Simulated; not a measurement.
# LiHIF (built on the sites of a database entry of LiHF2): following an unstable mode, part 3 of 3

Aim: this structure of LiHIF (built on the sites of a database entry of LiHF2) is to be tested for unstable modes, and one is followed downhill.

DFT PBEsol, scalar-relativistic, plane waves, PAW.

So far. Step 4 (The mode frozen in, largest atomic shift 0.6 Å): The run ends at a pressure of 0.09 GPa, with forces up to 0.65 eV/Å. Step 5 (Energy along the mode, all amplitudes (two of the runs …): The lowest of the steps tried is the last one, at 0.6 Å, 16.2 meV/atom below the parent; the bottom of the well need not coincide with a step.

The structure was built from a prototype and need not be the compound's stable phase.

### 6. Relaxing from the distorted cell (continued)

Step by step (22 of 40):

```
step  energy less that of the first step (eV)  largest force component (eV/Å)  pressure (GPa)  volume (Å³)
   1                                   0.0000                          0.6486            0.09       268.62
   3                                  -0.0782                          0.3083           -0.05       276.88
   5                                  -0.1389                          0.1416            0.07       287.84
   7                                  -0.1424                          0.0203            0.00       295.21
   8                                  -0.1425                          0.0074            0.00       295.40
  10                                  -0.1424                          0.0131           -0.01       295.65
  12                                  -0.1432                          0.0025            0.00       295.17
  14                                  -0.1435                          0.0074           -0.01       294.94
  16                                  -0.1440                          0.0015            0.00       294.56
 18*                                  -0.1968                          0.0064            0.27       294.50
  20                                  -0.1747                          0.2632           -0.10       309.37
  21                                  -0.1951                          0.0268            0.02       303.87
  23                                  -0.1950                          0.0435            0.01       304.77
  25                                  -0.1958                          0.0038            0.00       304.72
  27                                  -0.1960                          0.0011            0.00       304.56
  29                                  -0.1961                          0.0022            0.00       304.41
 31*                                  -0.2098                          0.0029            0.07       304.45
  33                                  -0.2075                          0.0111            0.01       307.16
  34                                  -0.2068                          0.0065            0.00       307.86
  36                                  -0.2066                          0.0059           -0.01       308.16
  38                                  -0.2068                          0.0022            0.00       308.03
 40*                                  -0.2109                          0.0008            0.01       307.98
```

Relaxation steps marked * repeat the geometry before them on a plane-wave basis chosen anew for their cell, so energy and pressure can jump there. Other such steps can lie between the rows shown. Relaxation steps 2, 20, 22, 29 were tried and not accepted.

The run keeps the 2 symmetry operations that it works with, so distortions that break them were not tested.

```
     cell as run  before  after   change
           a (Å)   6.284  6.365   +1.3 %
           b (Å)   7.318  7.733   +5.7 %
           c (Å)   7.318  7.685   +5.0 %
           α (°)   60.00  60.21   +0.3 %
           β (°)   67.16  69.76   +3.9 %
           γ (°)   78.81  80.10   +1.6 %
volume (Å³/atom)   22.38  25.67  +14.7 %
```

The atoms that moved most (Å, as changes of fractional coordinates times the final cell):

```
atom      dx      dy      dz  length
 Li1  -0.018  -0.063  -0.586   0.589
 Li3  -0.064   0.016  -0.586   0.589
  F8   0.301   0.174   0.205   0.403
 Li2  -0.038  -0.022   0.261   0.264
  F7  -0.147   0.111   0.189   0.264
  F9   0.023  -0.183   0.189   0.264
  H5   0.192   0.111   0.115   0.250
  H4  -0.110   0.110   0.137   0.208
```

Final coordinates:

```
Li H F I
1.0
    -2.06021   -1.18947   -5.90347
     0.02944   -7.73224    0.11466
    -6.65216   -3.84063    0.22932
Li H F I
3 3 3 3
Direct
  0.12560 0.66565 0.63492
  0.84249 0.33333 0.38829
  0.12560 0.00102 0.96724
  0.55364 0.58324 0.21636
  0.55989 0.33333 0.74163
  0.55364 0.08343 0.46627
  0.71491 0.55424 0.19194
  0.71413 0.33333 0.65167
  0.71491 0.11242 0.41285
  0.18859 0.64906 0.28127
  0.21801 0.33333 0.95057
  0.18859 0.01761 0.59700
```

This step gave:

```
pressure          : 0.009095 GPa
gap on the k-mesh : 4.125 eV
volume per atom   : 25.67 Å³
```

The distorted start has space group Cm; the relaxation ends in Cm.

### 7. The phases reached

The phases reached along the modes that were followed are set side by side.

Energies are those of the first relaxation, on the mesh of the frozen mode; space group, volume and gap are those of the last relaxation. Phases, by row:

```
                  mode frozen in  space group  energy from parent (meV/atom)  volume (Å³/atom)  gap on mesh (eV)  lowest zone-centre optical mode (cm⁻¹)  largest shift (Å)
                          parent          R3m                              0             22.39             3.472                                       –                  –
q = (0, 0.333, -0.333), 76i cm⁻¹           Cm                         -55.25             21.48             4.053                                       –              1.157
q = (0, 0.333, -0.333), 72i cm⁻¹           Cm                         -33.75             25.67             4.125                                       –              0.869
```

### 8. Results

```json
{
 "unstable mode of the parent": "q = (0, 0.333, -0.333), 72i cm⁻¹",
 "depth at the lowest point sampled": "16.2 meV/atom",
 "largest atomic shift at that point": "0.6 Å",
 "space group reached (within 0.01 Å)": "Cm",
 "energy gained over the parent (first relaxation, on the mesh of the frozen mode)": "33.7 meV/atom",
 "volume per atom, phase reached": "25.7 Å³",
 "gap on the k-mesh, phase reached": "4.12 eV"
}
```

Along this mode the structure falls into Cm, 33.7 meV/atom below the parent. At the parent's cell the well is 16.17 meV/atom deep on the steps tried, with its lowest point at a shift of 0.6 Å. That is the last step tried, so the steps alone don't bracket the bottom of the well. Relaxing atoms and cell changes the gain by +17.58 meV/atom against the lowest step (energies at zero smearing). The modes of the phase reached were not computed on this path. Of the 2 patterns followed to their end from this parent, this one ends 21.5 meV/atom above the lowest, Cm. Each path keeps the symmetry of its pattern, so a lower phase may lie along a pattern not tried. The program warns that the interpolation holds no quadrupole term, so branches close to Γ can be off in this crystal. The volume moved by more than a tenth on the k mesh of the start, so the energy gain is rough. Spin-orbit coupling is left out, which can matter for the heavy elements here. The starting cell was built on a prototype and not taken from a measurement, so the phase need not exist.

Wall times in the study that this comes from, which may hold more runs than are used here (PBEsol, LiHIF, cutoff 420 eV), all on 4 threads of Arm Neoverse V1, shared host:

| run | atoms | k-mesh | q-mesh | runs | wall time |
| --- | --- | --- | --- | --- | --- |
| SCF | 4 | 6×6×6 | – | 1 | 1.2 s |
| cell relaxation | 4 | 6×6×6 | – | 3 | 16 to 22 s each |
| DFPT phonons and Raman tensors | 4 | 6×6×6 | – | 1 | 3.4 min |
| DFPT phonons | 4 | 6×6×6 | 3×3×3 | 1 | 7.9 min |
| SCF | 12 | 4×4×4 | – | 16 | 7.3 to 8.1 s each |
| cell relaxation | 12 | 4×4×4 | – | 2 | 4.7 to 7.4 min each |

[Logs are printed without paths, hosts, clocks, repeated set-up lines and the standing remarks that a program may print on its own settings, such as how far it seeks lower states.]

[Hosts, paths, dates, database ids (printed as entryN), source tags and the programs' standing remarks are cut or masked in the printed files.]
